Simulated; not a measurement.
A set of cells, compared by their density of states at the Fermi level.

Cell A: Ta (bcc, Im-3m), 1 atom in the cell, k-point mesh 26×26×26 on the run's own vectors.
```
CELL_PARAMETERS angstrom
     -1.66022     1.66022     1.66022
      1.66022    -1.66022     1.66022
      1.66022     1.66022    -1.66022
ATOMIC_POSITIONS crystal
  Ta 0.00000 0.00000 0.00000
```

Cell B: Ta (P-42₁m), 30 atoms in the cell; this is a cell whose start was taken from, or built on, an entry of a structure database, and that this text hasn't matched to a measured one, k-point mesh 9×5×5 on the run's own vectors.
```xyz
30
Lattice="0.0000 0.0000 5.3420 10.2394 0.0000 0.0000 0.0000 10.2394 0.0000" Properties=species:S:1:pos:R:3 pbc="T T T"
Ta     0.0000     5.1197     1.3311
Ta     5.1197     0.0000     4.0109
Ta     9.5539     7.7933     1.3314
Ta     7.7933     0.6855     4.0106
Ta     0.6855     2.4461     1.3314
Ta     2.4461     9.5539     4.0106
Ta     4.4342     7.5658     4.0106
Ta     2.6736     4.4342     1.3314
Ta     5.8052     2.6736     4.0106
Ta     7.5658     5.8052     1.3314
Ta     8.9200     0.3567     1.3393
Ta     0.3567     1.3194     4.0027
Ta     1.3194     9.8827     1.3393
Ta     9.8827     8.9200     4.0027
Ta     3.8003     4.7630     4.0027
Ta     5.4764     3.8003     1.3393
Ta     6.4391     5.4764     4.0027
Ta     4.7630     6.4391     1.3393
Ta     9.1677     6.1914     4.0005
Ta     6.1914     1.0717     1.3415
Ta     1.0717     4.0480     4.0005
Ta     4.0480     9.1677     1.3415
Ta     6.9773     8.3818     0.0047
Ta     8.3818     3.2621     5.3373
Ta     3.2621     1.8576     0.0047
Ta     1.8576     6.9773     5.3373
Ta     8.3817     3.2620     2.6740
Ta     3.2620     1.8577     2.6680
Ta     1.8577     6.9774     2.6740
Ta     6.9774     8.3817     2.6680
```

Plane-wave PAW calculations with the program, its default PAW set, cutoff 500 eV. The structures are at rest with PBE; other levels are single points on them. Neutral cells; Fermi-Dirac smearing of at most 0.10 eV in the solids, energies taken to zero width. The lattices are those relaxed with PBE, so at other levels the solids can be strained. Larger cells are relaxed from a start prepared with the learned potential CHGNet, on a coarser mesh till forces fall under 0.03 eV/Å, which some starts already meet. No structure search was made; lower ones may exist. The runs are scalar-relativistic, without spin-orbit coupling. A dispersion term ran beside these levels; it doesn't touch the electrons. Both spins, broadened by a Gaussian of 0.2 eV on the run's mesh.

Question: Give the density of states at the Fermi level (states/eV per atom) at the level r2SCAN, cell by cell.

Answer: 
```
cell  r2SCAN
----  ------
A        1.3
B       0.76
```

With r2SCAN the value of A exceeds that of B by 0.54 states/eV per atom.
